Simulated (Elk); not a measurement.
How far to go with shifted k-point meshes: CsI (P4mm, 2 atoms in the cell)

```
CELL_PARAMETERS angstrom
      4.55629     0.00000     0.00000
      0.00000     4.55629     0.00000
      0.00000     0.00000     4.55629
ATOMIC_POSITIONS crystal
  Cs 0.00000 0.00000 0.01097
  I  0.50000 0.50000 0.50000
```

Method: PBEsol, all-electron FP-LAPW, Elk's shipped species files, default APW+lo basis run with Elk.

Base settings: xctype = 22; swidth = 0.000367493 Ha; ngridk = 3 3 3; maxscl = 100.

In this ladder: vkloff = 0.5 0.5 0.5.

Only quantities that move along the ladder and can be compared are tabulated.

The starting cell has typed, rounded lattice constants, without a prior relaxation at this level. Its lattice was rescaled by up to half a per cent. One atom was moved a little off its site on purpose. Values depend on the basis (sphere radii, cutoffs, local orbitals), which need not be converged.

| ngridk | free energy less the last step's (meV/atom) |
|---|---|
| 1 1 1 | -2079.17 |
| 2 2 2 | -88.05 |
| 3 3 3 | -8.72 |
| 4 4 4 | -1.00 |
| 5 5 5 | -1.59 |
| 6 6 6 | 0.37 |
| 7 7 7 | 1.11 |
| 8 8 8 | 0.12 |
| 9 9 9 | 0.76 |
| 10 10 10 | 0.81 |
| 11 11 11 | -0.13 |
| 13 13 13 | -0.16 |
| 16 16 16 | 0.00 |

Coarsest ngridk that holds the free energy within 2 meV/atom of the last step, with all finer ones: 4 4 4; the step before is off by 8.7 meV/atom.
